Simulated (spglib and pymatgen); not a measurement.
Space group P2/c (No. 13); a = 6.8097 Å, b = 6.0850 Å, c = 10.4749 Å, α = γ = 90.00°, β = 90.25°

```csv
atom,site,symmetry,x,y,z
Re,2e,2,0.0000,0.0480,0.7500
Re,4g,1,0.3345,0.2839,0.3617
O,4g,1,0.1468,0.2191,0.6656
O,4g,1,0.5165,0.2432,0.0103
O,4g,1,0.1669,0.0377,0.3872
O,4g,1,0.1889,0.4964,0.4058
O,2f,2,0.5000,0.4452,0.2500
F,2f,2,0.5000,0.0508,0.2500
F,4g,1,0.1663,0.2346,0.1887
```

### Question
Do the factor-group analysis of the Γ-point phonons.

### Answer
Point group 2/m, 30 atoms in the primitive cell, 90 modes. Γ = 21Ag + 24Bg + 21Au + 24Bu. Acoustic: Au + 2Bu. IR active: 20Au + 22Bu. Raman active: 21Ag + 24Bg. Silent: none. (Labels as in phonopy's character tables, standard setting.)

Structure: Materials Project mp-573051, relaxed with DFT. Analysis: spglib and pymatgen, 0.01 Å.
